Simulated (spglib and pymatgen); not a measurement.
Ba2LuMoO6: one structure

This cell was written in a non-standard basis with a shifted origin.

```
Ba2LuMoO6
1.0
   -4.20667     4.20667     0.00000
    0.00000    -8.41334     0.00000
    4.20667     0.00000     4.20667
Ba Lu Mo O
2 1 1 6
Cartesian
  2.20404   0.08169   3.87661
  2.20404  -4.12498   3.87661
  0.10071  -2.02164   1.77328
  0.10071  -6.22831   1.77328
 -2.09433  -2.02164   1.77328
  0.10071   0.17340   1.77328
  0.10071   2.18503   3.78491
 -1.91092   2.18503   1.77328
  0.10071  -4.21668   1.77328
  0.10071  -2.02164   3.96832
```

Determine the space group and list the independent atoms.

Cubic, point group m-3m, Pearson symbol cF40; the primitive cell holds 10 atoms. Sites, in one of the equivalent choices of origin:

Space group Fm-3m (No. 225); a = 8.413 Å, b = 8.413 Å, c = 8.413 Å, α = 90.00°, β = 90.00°, γ = 90.00°

```
atom  site  symmetry       x       y       z
----  ----  --------  ------  ------  ------
Ba      8c      -43m  0.2500  0.2500  0.2500
Lu      4b      m-3m  0.5000  0.5000  0.5000
Mo      4a      m-3m  0.0000  0.0000  0.0000
O      24e      4m.m  0.0000  0.0000  0.2391
```

The structure is the DFT-relaxed one (GGA, GGA+U or r2SCAN) of Materials Project entry mp-1205836. Analysis: spglib and pymatgen, 0.01 Å.
